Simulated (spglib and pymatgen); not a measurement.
```cif
data_Cl4K2Pd
_chemical_formula_sum 'K2 Pd1 Cl4'
_space_group_name_H-M_alt 'P4/mmm'
_space_group_IT_number 123
_space_group_name_Hall '-P 4 2'
_cell_length_a 7.05765
_cell_length_b 7.05765
_cell_length_c 4.09635
_cell_angle_alpha 90.000
_cell_angle_beta 90.000
_cell_angle_gamma 90.000
loop_
_atom_site_label
_atom_site_type_symbol
_atom_site_symmetry_multiplicity
_atom_site_Wyckoff_symbol
_atom_site_fract_x
_atom_site_fract_y
_atom_site_fract_z
_atom_site_occupancy
K1 K 2 e 0.00000 0.50000 0.50000 1
Pd1 Pd 1 a 0.00000 0.00000 0.00000 1
Cl1 Cl 4 j 0.23222 0.23222 0.00000 1
```

**Question.** With the formal charges K +1, Pd +2, Cl -1, give the electrostatic site potentials and the Ewald energy per formula unit.

**Answer.** Ewald energy -41.40 eV per K2PdCl4 (-3994 kJ/mol). Potentials: K (2e) -7.98 V, Pd (1a) -15.01 V, Cl (4j) 9.21 V (zero of potential: the cell average). This is the point-charge term alone, without repulsion, polarisation or covalency.

Coordinates from mp-22956 of the Materials Project (computed, not measured). Worked out with spglib and pymatgen to 0.01 Å.
